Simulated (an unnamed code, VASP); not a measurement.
**Cross-check of CaSb2 between VASP and the unnamed code**

Aim: how closely do two programs agree when they are given the same cell, functional and k mesh?

Main program and level: unnamed code; plane waves, with VASP 6.6.1 beside it; relaxation of cell and atoms at r2SCAN.

### Step 1. Starting point

It takes space group P2_1/m (No. 11, monoclinic). The conventional cell has a = 4.697 Å, b = 4.271 Å, c = 9.001 Å, α = 90.00°, β = 103.03°, γ = 90.00°. Ca has 8 Sb at 3.28 to 3.46 Å nearest. Sb has 4 Sb at 2.91 to 3.49 Å and 4 Ca at 3.30 to 3.46 Å nearest. Nearest to Sb lie 2 Sb at 2.96 Å and 4 Ca at 3.28 Å. Farther neighbours are not listed.

Structure file:

```xyz
6
Lattice="4.6967 0.0000 0.0000 0.0000 4.2708 0.0000 -2.0293 0.0000 8.7693" Properties=species:S:1:pos:R:3 pbc="T T T"
Ca    1.3383    1.0677    2.5237
Ca    1.3291    3.2031    6.2457
Sb    3.7197    1.0677    0.1708
Sb   -1.0523    3.2031    8.5985
Sb   -1.0172    1.0677    5.4104
Sb    3.6847    3.2031    3.3589
```

### Step 2. VASP: relaxation of cell and atoms, r2SCAN

The relaxed volume is the usual yardstick between codes: its relative difference is about their pressure difference at one cell divided by the bulk modulus.

Lines of VASP's logs that name or quote its potential files are left out.

INCAR

```
SYSTEM = CaSb2
PREC = Accurate
ENCUT = 400
EDIFF = 1E-06
NELM = 100
ISMEAR = 0
SIGMA = 0.05
LREAL = .FALSE.
ALGO = Normal
METAGGA = R2SCAN
LASPH = .TRUE.
NBANDS = 26
LORBIT = 11
LWAVE = .FALSE.
LCHARG = .FALSE.
KPAR = 4
IBRION = 2
NSW = 60
ISIF = 3
EDIFFG = -0.01
```

POSCAR

```
CaSb2
1.0
    4.6967320623      0.0000000000      0.0000000000
    0.0000000000      4.2708039100      0.0000000000
   -2.0292980619      0.0000000000      8.7693030101
Ca Sb
2 4
Direct
    0.4092876500      0.2500000000      0.2877824600
    0.5907123500      0.7500000000      0.7122175400
    0.8003916700      0.2500000000      0.0194731400
    0.1996083300      0.7500000000      0.9805268600
    0.0499896000      0.2500000000      0.6169717100
    0.9500104000      0.7500000000      0.3830282900
```

KPOINTS

```
Automatic mesh
0
Gamma
5 5 3
0 0 0
```

Potentials, in the order of the species: Ca_sv and Sb (PBE family, release 64).

Command:

```console
> mpirun -np 4 vasp_std
```

Numbers of over 12 decimals in the logs are rounded to 6 here.

The program printed:

```text
[banner, memory and clock lines left out]
running    4 mpi-ranks, on    1 nodes
 distrk:  each k-point on    1 cores,    4 groups
 distr:  one band on    1 cores,    1 groups

 POSCAR found type information on POSCAR CaSb
 POSCAR found :  2 types and       6 ions
|                                                                             |
|               ----> ADVICE to this user running VASP <----                  |
|                                                                             |
|     You enforced a specific xc type in the INCAR file but a different       |
|     [... a line on the potential file left out ...]
|     I HOPE YOU KNOW WHAT YOU ARE DOING!                                     |
|                                                                             |

 LDA part: xc-table for (None), standard interpolation
 POSCAR, INCAR and KPOINTS ok, starting setup
 FFT: planning ... GRIDC
 FFT: planning ... GRID_SOFT
 FFT: planning ... GRID
 WAVECAR not read
 entering main loop
       N       E                     dE             d eps       ncg     rms          rms(c)
DAV:   1     0.170884312009E+03    0.17088E+03   -0.15416E+04  1248   0.113E+03
DAV:   2    -0.104740653663E+03   -0.27562E+03   -0.27189E+03  1384   0.313E+02
DAV:   3    -0.125543672676E+03   -0.20803E+02   -0.20586E+02  2066   0.686E+01
DAV:   4    -0.127185591884E+03   -0.16419E+01   -0.16315E+01  2056   0.159E+01
DAV:   5    -0.127259169964E+03   -0.73578E-01   -0.73560E-01  1856   0.296E+00    0.529E+00
DAV:   6    -0.121010906149E+03    0.62483E+01   -0.56665E+00  2016   0.118E+01    0.451E+00
DAV:   7    -0.121106126388E+03   -0.95220E-01   -0.39448E-01  1824   0.320E+00    0.274E+00
DAV:   8    -0.121135194926E+03   -0.29069E-01   -0.11941E-01  1938   0.225E+00    0.303E-01
DAV:   9    -0.121135503584E+03   -0.30866E-03   -0.56391E-03  1736   0.443E-01    0.995E-02
DAV:  10    -0.121135612379E+03   -0.10879E-03   -0.68494E-04  2124   0.119E-01    0.396E-02
DAV:  11    -0.121135649014E+03   -0.36635E-04   -0.93175E-05  2096   0.505E-02    0.192E-02
DAV:  12    -0.121135652385E+03   -0.33711E-05   -0.24994E-05  1726   0.314E-02    0.421E-03
DAV:  13    -0.121135653673E+03   -0.12887E-05   -0.16620E-06  1224   0.967E-03    0.220E-03
DAV:  14    -0.121135654076E+03   -0.40250E-06   -0.31782E-07   846   0.394E-03
   1 F= -.12113565E+03 E0= -.12113477E+03  d E =-.121136E+03
[... from here on, the cycles between the ionic steps are left out ...]
   2 F= -.12113644E+03 E0= -.12113554E+03  d E =-.789016E-03
   3 F= -.12113677E+03 E0= -.12113587E+03  d E =-.111612E-02
  34 F= -.12115526E+03 E0= -.12115509E+03  d E =-.708819E-03
  35 F= -.12115573E+03 E0= -.12115565E+03  d E =-.117423E-02
  36 F= -.12115574E+03 E0= -.12115567E+03  d E =-.118301E-02
  37 F= -.12115626E+03 E0= -.12115621E+03  d E =-.523899E-03
  38 F= -.12115673E+03 E0= -.12115669E+03  d E =-.988932E-03
  39 F= -.12115704E+03 E0= -.12115701E+03  d E =-.313390E-03
  40 F= -.12115748E+03 E0= -.12115743E+03  d E =-.756773E-03
  41 F= -.12115749E+03 E0= -.12115744E+03  d E =-.760357E-03
  42 F= -.12115762E+03 E0= -.12115757E+03  d E =-.130590E-03
  43 F= -.12115783E+03 E0= -.12115779E+03  d E =-.345867E-03
 curvature:  -2.32 expect dE=-0.718E-04 dE for cont linesearch -0.152E-04
 ZBRENT: extrapolating
 opt :   2.8268  next Energy=  -121.157849 (dE=-0.363E-03)
 bond charge predicted
       N       E                     dE             d eps       ncg     rms          rms(c)
DAV:   1    -0.121157841192E+03   -0.85049E-05   -0.14395E-02  1248   0.810E-01    0.462E-02
DAV:   2    -0.121157855756E+03   -0.14565E-04   -0.48778E-04  1602   0.159E-01    0.244E-02
DAV:   3    -0.121157848753E+03    0.70030E-05   -0.25195E-05  1930   0.322E-02    0.691E-03
DAV:   4    -0.121157848492E+03    0.26121E-06   -0.29667E-06  1346   0.109E-02
  44 F= -.12115785E+03 E0= -.12115781E+03  d E =-.361922E-03
 curvature:  -2.55 expect dE=-0.747E-04 dE for cont linesearch -0.386E-07
 trial: gam= 0.11832 g(F)=  0.149E-04 g(S)=  0.144E-04 ort =-0.265E-05 (trialstep = 0.101E+01)
 search vector abs. value=  0.351E-04
 reached required accuracy - stopping structural energy minimisation
```

From OUTCAR (step 2):

```text
ion  position               nearest neighbor table
   1  0.409  0.250  0.288-   6 3.28   6 3.28   6 3.28   6 3.28   3 3.30   3 3.35   4 3.46   4 3.46

  LATTYP: Found a simple monoclinic cell.
 ALAT       =     4.6967320623
 B/A-ratio  =     0.9093139343
 C/A-ratio  =     1.9164474679
 COS(beta)  =    -0.2254515035

 Subroutine GETGRP returns: Found  4 space group operations
 (whereof  2 operations were pure point group operations)

The static configuration has the point symmetry S_2 .
 The point group associated with its full space group is C_2h.

 Found     24 irreducible k-points:

   k-points           NKPTS =     24   k-points in BZ     NKDIM =     24   number of bands    NBANDS=     26

   dimension x,y,z NGX =    32 NGY =   28 NGZ =   60
   dimension x,y,z NGXF=    64 NGYF=   56 NGZF=  120

   ENCUT  =  400.0 eV  29.40 Ry    5.42 a.u.   7.66  6.96 14.68*2*pi/ulx,y,z

   NELECT =      40.0000    total number of electrons

 k-points in reciprocal lattice and weights: Automatic mesh
   0.00000000  0.00000000  0.00000000       0.013
   0.20000000  0.00000000  0.00000000       0.027
   0.40000000  0.00000000  0.00000000       0.027
   0.00000000  0.20000000  0.00000000       0.027
   0.20000000  0.20000000  0.00000000       0.053
   0.40000000  0.20000000  0.00000000       0.053
   0.00000000  0.40000000  0.00000000       0.027
   0.20000000  0.40000000  0.00000000       0.053
   0.40000000  0.40000000  0.00000000       0.053
[...]
-0.40000000  0.40000000  0.33333333       0.053
  -0.20000000  0.40000000  0.33333333       0.053

 average (electrostatic) potential at core
       1 -48.2333       2 -48.2333       3 -91.6885       4 -91.6885       5 -91.6270
       6 -91.6270

 E-fermi :   6.3297

 k-point     1 :       0.0000    0.0000    0.0000
  band No.  band energies     occupation
    ...
     16       3.5902      2.00000
     17       3.6188      2.00000
     18       3.7989      2.00000
     19       5.4637      2.00000
     20       6.2328      1.99386
     21       6.6688      0.00000
     22       7.3385      0.00000
     23       7.3494      0.00000
     24       8.1533      0.00000
     25       8.6075      0.00000
    ...

 k-point     2 :       0.2000    0.0000    0.0000
  band No.  band energies     occupation
    ...
     16       3.6381      2.00000
     17       3.8957      2.00000
     18       3.9263      2.00000
     19       5.0508      2.00000
     20       6.0725      2.00000
     21       6.7409      0.00000
     22       6.8678      0.00000
     23       7.6773      0.00000
     24       8.2554      0.00000
     25       8.6711      0.00000
    ...

 k-point     3 :       0.4000    0.0000    0.0000
  band No.  band energies     occupation
    ...
     17       3.9709      2.00000
     18       4.3058      2.00000
     19       5.2399      2.00000
     20       6.2016      1.99971
     21       6.2406      1.98824
     22       6.7777      0.00000
     23       7.2911      0.00000
     24       7.5174      0.00000
     25       8.8472      0.00000
     26       9.1643      0.00000

  Total        0.0270243     -0.0119703      0.0117136      0.0000000      0.0000000      0.0196927
  in kB        0.2451214     -0.1085752      0.1062468      0.0000000      0.0000000      0.1786204
  external PRESSURE =       0.0809310 kB  Pullay stress =       0.0000000 kB

  energy-cutoff  :      400.00
  volume of cell :      176.64
      direct lattice vectors                 reciprocal lattice vectors
     4.741683777  0.000000000 -0.126346993     0.212367478  0.000000000  0.055240144
     0.000000000  4.266320645  0.000000000     0.000000000  0.234394009  0.000000000
    -2.287099710  0.000000000  8.792620121     0.003051649  0.000000000  0.114525524

 POSITION                                       TOTAL-FORCE (eV/Angst)
 -----------------------------------------------------------------------------------
      1.43472      1.06658      2.46922         0.003348     -0.000000     -0.002449
      1.01986      3.19974      6.19706        -0.003348      0.000000      0.002449
      3.78360      1.06658      0.09417        -0.005661      0.000000      0.005905
     -1.32901      3.19974      8.57211         0.005661      0.000000     -0.005905
     -1.33117      1.06658      5.40897        -0.000628      0.000000     -0.008380
      3.78575      3.19974      3.25731         0.000628     -0.000000      0.008380
 -----------------------------------------------------------------------------------
    total drift:                                0.000000     -0.000000      0.000000

  FREE ENERGIE OF THE ION-ELECTRON SYSTEM (eV)
  ---------------------------------------------------
  free  energy   TOTEN  =      -121.1578484919 eV

  energy  without entropy=     -121.1577646894  energy(sigma->0) =     -121.15780659

 reached required accuracy - stopping structural energy minimisation

 total charge
# of ion       s       p       d       tot
------------------------------------------
    1        2.024   5.841   0.243   8.108
    2        2.024   5.841   0.243   8.108
    3        1.164   1.235   0.028   2.427
    4        1.164   1.235   0.028   2.427
    5        1.156   1.268   0.025   2.449
    6        1.156   1.268   0.025   2.449
--------------------------------------------------
tot          8.688  16.689   0.591  25.968

[... 3 further parts left out ...]
```

The run keeps the 4 symmetry operations of its start, so it cannot find a distortion of lower symmetry.

[end of part 1 of 2]

[Lines on the potential files, build, host, timing and source positions are cut from VASP's logs without a mark.]

[Logs are printed without paths, hosts, clocks, repeated set-up lines and the standing remarks that a program may print on its own settings, such as how far it seeks lower states.]

[Hosts, paths, dates, database ids (printed as entryN), source tags and the programs' standing remarks are cut or masked in the printed files.]
